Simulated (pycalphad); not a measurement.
An equivalent pycalphad script:

```python
from pycalphad import Database, equilibrium, calculate, variables as v
import numpy as np
db = Database('COST507.tdb')
comps = ['NI', 'CU', 'VA']
phases = ['FCC_A1', 'LIQUID']
eq = equilibrium(db, comps, phases, {v.X('CU'): 0.0092, v.T: np.arange(1900, 499, -40), v.P: 101325, v.N: 1}, output=['HM', 'SM'])
```

All values are pycalphad results on the COST 507 light-alloy database (1999) (1 atm), not direct measurements. The database dates from 1999; later assessments differ in places, in temperatures and in the compounds included. Phase fractions are per mole of atoms. Diffusion is slow at the low end, where real alloys seldom reach equilibrium.

Results at three of the temperatures:

```
T = 1780.00 K, P = 101325 Pa, N = 1 mol of atoms
G = -106300 J/mol, H = 67190 J/mol, S = 97.47 J/(mol K)  (SER reference)
chemical potentials (J/mol): Ni -105767, Cu -163705
phase             fraction      x(Ni)      x(Cu)
LIQUID              1.0000     0.9908     0.0092
```

```
T = 1100.00 K, P = 101325 Pa, N = 1 mol of atoms
G = -51995 J/mol, H = 24997 J/mol, S = 69.99 J/(mol K)  (SER reference)
chemical potentials (J/mol): Ni -51704, Cu -83311
phase             fraction      x(Ni)      x(Cu)
FCC_A1              1.0000     0.9908     0.0092
```

```
T = 500.00 K, P = 101325 Pa, N = 1 mol of atoms
G = -16541 J/mol, H = 5763 J/mol, S = 44.61 J/(mol K)  (SER reference)
chemical potentials (J/mol): Ni -16465, Cu -24729
phase             fraction      x(Ni)      x(Cu)
FCC_A1              1.0000     0.9908     0.0092
```

Changes of the phase set, refined by bisection:

```csv
T (K),phases above,phases below
1725.5,liquid,fcc + liquid
1724.7,fcc + liquid,fcc
```

FCC_A1 is fcc.
